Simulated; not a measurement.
Short convergence ladders for ZrB₂ (P6mm, 3 atoms in the cell)

```
ZrB2
1.0
    1.59292    -2.75903     0.00000
    1.59292     2.75903     0.00000
    0.00000     0.00000     3.54765
Zr B
1 2
Cartesian
  0.00000   0.00000   0.05000
  1.59292   0.91968   1.77382
  1.59292  -0.91968   1.77382
```

Base method: PBE (plane waves, PAW).

Base settings: basis.ecutwfc = 420 eV; kpoints.mp_grid.grid = 12 12 9; hamiltonian.xc = pbe; hamiltonian.pseudopotentials = {kind: paw} (the program's default PAW files); scf.occupations.method = fermi_dirac; scf.occupations.width = 0.1 eV.

The count of work is k-points × plane waves × bands × iterations; it is no time. 

**The cutoff for other potential files**

Level: DFT, PBE, plane waves, harder PAW files (source: dft).

In this ladder: hamiltonian.pseudopotentials = {kind: paw, source: dft}.

The second cell is the first with its lattice scaled by 0.98.

The mesh stays at the base's, so the ladder's end is converged at best in this setting alone.

The first pressure column holds the program's estimate of the finite-basis (Pulay) stress, which hides part of the cutoff error; the other is without it.

Only quantities that move along the ladder and can be compared are tabulated.

```tsv
basis.ecutwfc	free energy less the last step's (meV/atom)	energy of the compressed cell less the first (meV/atom)	pressure (GPa)	pressure without the Pulay estimate (GPa)	count of work / last
320 eV	186.07	23.56	-1.40	-10.45	0.11
390 eV	61.25	22.80	-1.54	-5.70	0.15
495 eV	10.86	19.88	-2.26	-3.16	0.21
605 eV	1.62	19.92	-2.25	-2.44	0.28
710 eV	0.29	19.86	-2.26	-2.29	0.35
850 eV	0.13	19.85	-2.26	-2.27	0.48
1065 eV	0.06	19.85	-2.27	-2.27	0.66
1420 eV	0.00	19.84	-2.27	-2.27	1.0
```

Coarsest basis.ecutwfc that holds the free energy within 5 meV/atom of the last step, with all finer ones: 605 eV, at 0.28 of the last step's count of work; the step before is off by 11 meV/atom.

Coarsest basis.ecutwfc that holds the pressure without the Pulay estimate within 1 GPa of the last step, with all finer ones: 495 eV, at 0.21 of the last step's count of work; the step before is off by 3.4 GPa.

Coarsest basis.ecutwfc that holds the pressure within 0.2 GPa of the last step, with all finer ones: 495 eV, at 0.21 of the last step's count of work; the step before is off by 0.73 GPa.

The energy difference between the two cells stays within 1 meV/atom of the last step's from 495 eV on, the total only from 710 eV on: much of the error is common to both cells and cancels.

At the lowest cutoff the pressure without the Pulay estimate lies 8.2 GPa under the last step's, the usual sign of Pulay stress in an incomplete plane-wave basis.

**The cutoff for other potential files**

Level: DFT, PBE, plane waves, norm-conserving files (source: dft).

In this ladder: hamiltonian.pseudopotentials = {kind: nc, source: dft}.

The second cell is the first with its lattice scaled by 0.98.

The mesh stays at the base's, so the ladder's end is converged at best in this setting alone.

The first pressure column holds the program's estimate of the finite-basis (Pulay) stress, which hides part of the cutoff error; the other is without it.

Only quantities that move along the ladder and can be compared are tabulated.

| basis.ecutwfc | free energy less the last step's (meV/atom) | energy of the compressed cell less the first (meV/atom) | pressure (GPa) | pressure without the Pulay estimate (GPa) | largest difference of a force vector from the last step's (eV/Å) | count of work / last |
|---|---|---|---|---|---|---|
| 500 eV | 396.27 | 22.27 | -1.59 | -24.46 | 0.033 | 0.10 |
| 615 eV | 99.79 | 22.08 | -1.73 | -9.64 | 0.015 | 0.15 |
| 780 eV | 12.35 | 20.31 | -2.15 | -3.39 | 0.000 | 0.20 |
| 950 eV | 1.89 | 19.94 | -2.22 | -2.41 | 0.000 | 0.27 |
| 1115 eV | 0.44 | 19.92 | -2.23 | -2.26 | 0.000 | 0.35 |
| 1340 eV | 0.30 | 19.92 | -2.23 | -2.24 | 0.000 | 0.47 |
| 1675 eV | 0.11 | 19.91 | -2.23 | -2.24 | 0.000 | 0.64 |
| 2230 eV | 0.00 | 19.90 | -2.23 | -2.24 | 0.000 | 1.0 |

Coarsest basis.ecutwfc that holds the pressure within 0.2 GPa of the last step, with all finer ones: 780 eV, at 0.20 of the last step's count of work; the step before is off by 0.50 GPa.

Coarsest basis.ecutwfc that holds the forces within 0.02 eV/Å of the last step, with all finer ones: 615 eV, at 0.15 of the last step's count of work; the step before is off by 0.033 eV/Å.

Coarsest basis.ecutwfc that holds the free energy within 1 meV/atom of the last step, with all finer ones: 1115 eV, at 0.35 of the last step's count of work; the step before is off by 1.9 meV/atom.

The energy difference between the two cells stays within 1 meV/atom of the last step's from 780 eV on, the total only from 1115 eV on: much of the error is common to both cells and cancels.

Two neighbours can agree and both be off: 500 eV and 615 eV differ by 0.19 meV/atom in the energy of the compressed cell less the first, yet lie about 2.2 meV/atom from the last step.

At the lowest cutoff the pressure without the Pulay estimate lies 22.2 GPa under the last step's, the usual sign of Pulay stress in an incomplete plane-wave basis.

**The relaxed cell against the cutoff**

On ZrB2 (P6/mmm, 3 atoms in the cell): atoms on their sites.

In this ladder: relax = cell and atoms.

The mesh stays at the base's, so the ladder's end is converged at best in this setting alone.

Only quantities that move along the ladder and can be compared are tabulated.

| basis.ecutwfc | relaxed volume (Å³/atom) | relaxation steps |
|---|---|---|
| 210 eV | 10.494 | 17 |
| 250 eV | 10.372 | 9 |
| 295 eV | 10.291 | 7 |
| 355 eV | 10.283 | 7 |
| 420 eV | 10.284 | 5 |
| 505 eV | 10.283 | 5 |
| 630 eV | 10.283 | 5 |
| 840 eV | 10.283 | 5 |

Coarsest basis.ecutwfc that holds the relaxed volume within 0.051 Å³/atom of the last step, with all finer ones: 295 eV; the step before is off by 0.089 Å³/atom.

At the lowest cutoff the cell relaxes to a volume 2.1 % larger than at the highest. The program relaxes on a stress corrected for the finite basis.

On the base run: the starting cell has typed, rounded lattice constants, without a prior relaxation at this level. Its lattice was rescaled by up to half a per cent. One atom was moved a little off its site on purpose.

Keys are those of the program.
